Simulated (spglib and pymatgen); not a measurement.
Space group I4/mmm (No. 139); a = 3.776 Å, b = 3.776 Å, c = 10.802 Å, α = 90.00°, β = 90.00°, γ = 90.00°

```tsv
atom	site	symmetry	x	y	z
Eu	2a	4/mmm	0.0000	0.0000	0.0000
Fe	4d	-4m2	0.0000	0.5000	0.2500
P	4e	4mm	0.0000	0.0000	0.3493
```

Q: What layers does a cut along (101) meet, and what is the surface unit cell?

A: Surface mesh 3.776 Å × 6.025 Å, angle 108.3°, area 21.60 Å². The stacking repeats (up to a lateral shift) every 3.564 Å. Layers (atoms within 0.1 Å grouped), per mesh:

| layer | height (Å) | atoms | gap to next (Å) |
|---|---|---|---|
| 1 | 0.00 | P | 0.35 |
| 2 | 0.35 | Fe | 0.89 |
| 3 | 1.25 | Eu | 0.89 |
| 4 | 2.14 | Fe | 0.35 |
| 5 | 2.49 | P | 1.07 |

Structure: Materials Project mp-20095, relaxed with DFT. Analysis: spglib and pymatgen, 0.01 Å.
